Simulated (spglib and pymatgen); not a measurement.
This cell was written in a non-standard basis with a shifted origin.

```cif
data_Ba2CeO6Zr
_chemical_formula_sum 'Ba2 Ce1 O6 Zr1'
_space_group_name_H-M_alt 'P 1'
_space_group_IT_number 1
_cell_length_a 6.17816
_cell_length_b 8.73725
_cell_length_c 10.70091
_cell_angle_alpha 65.905
_cell_angle_beta 150.000
_cell_angle_gamma 135.000
loop_
_space_group_symop_operation_xyz
  'x, y, z'
loop_
_atom_site_label
_atom_site_type_symbol
_atom_site_fract_x
_atom_site_fract_y
_atom_site_fract_z
_atom_site_occupancy
Ba1 Ba 0.93315 0.22000 0.67025 1
Ba2 Ba 0.93315 0.72000 0.67025 1
Ce1 Ce 0.43315 0.97000 0.17025 1
O1 O 0.46055 0.22685 0.68395 1
O2 O 0.94685 0.22685 0.17025 1
O3 O 0.43315 0.71315 0.17025 1
O4 O 0.40575 0.71315 0.65655 1
O5 O 0.91945 0.71315 0.17025 1
O6 O 0.43315 0.22685 0.17025 1
Zr1 Zr 0.43315 0.47000 0.17025 1
```

**Question.** Find the space group, the conventional cell and the occupied Wyckoff positions.

**Answer.** Cubic, point group m-3m, Pearson symbol cF40; the primitive cell holds 10 atoms. Sites, in one of the equivalent choices of origin:

Space group Fm-3m (No. 225); a = 8.7372 Å, b = 8.7372 Å, c = 8.7372 Å, α = 90.00°, β = 90.00°, γ = 90.00°

```json
[
 {"atom": "Ba", "site": "8c", "symmetry": "-43m", "x": "0.2500", "y": "0.2500", "z": "0.2500"},
 {"atom": "Ce", "site": "4a", "symmetry": "m-3m", "x": "0.0000", "y": "0.0000", "z": "0.0000"},
 {"atom": "Zr", "site": "4b", "symmetry": "m-3m", "x": "0.5000", "y": "0.5000", "z": "0.5000"},
 {"atom": "O", "site": "24e", "symmetry": "4m.m", "x": "0.0000", "y": "0.0000", "z": "0.2569"}
]
```

Structure: Materials Project mp-1519247, relaxed with DFT. (spglib and pymatgen; tolerance 0.01 Å.)
